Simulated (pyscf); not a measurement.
Thermochemistry of product channels of AlH [singlet] + CH₃• on the doublet surface, in kJ/mol, from CCSD(T)/def2-TZVPP + ΔMP2(QZVPP) energies (ideal gas, 1 atm, RRHO with modes under 100 cm⁻¹ raised to 100, one conformer, R ln 2 for chiral ones without a mode under 150 cm⁻¹). Single points on ωB97X-D3(BJ)/def2-SVP structures (PySCF, gas phase). Correlated levels are frozen-core, on RHF or UHF. ΔMP2 is the change of the MP2 total energy from the triple- to the quadruple-zeta basis.

```tsv
products	ΔE	ΔH(298 K)	ΔG(600 K)	ΔG(1200 K)
:HC–AlH₂ [triplet] + H•	+304.1	+279.5	+281.2	+272.7
[H₃C–AlH]•	?	-187.3	-118.9	-51.5
H₃C–Al [singlet] + H•	?	+4.8	+21.4	+34.1
AlH₂• + CH₂ [triplet]	+273.9	+259.4	+243.6	+226.8
•H₂C–AlH₂	?	-135.6	-62.5	+6.6
```

**Question.** What belongs in the gaps?

**Answer.** 
- [H₃C–AlH]•, ΔE: -199.8
- H₃C–Al [singlet] + H•, ΔE: +5.7
- •H₂C–AlH₂, ΔE: -136.3

These are energies of the channels, which say nothing of barriers. The CCSD(T) − MP2 part came from the unnamed code, without density fitting, on the same reference.
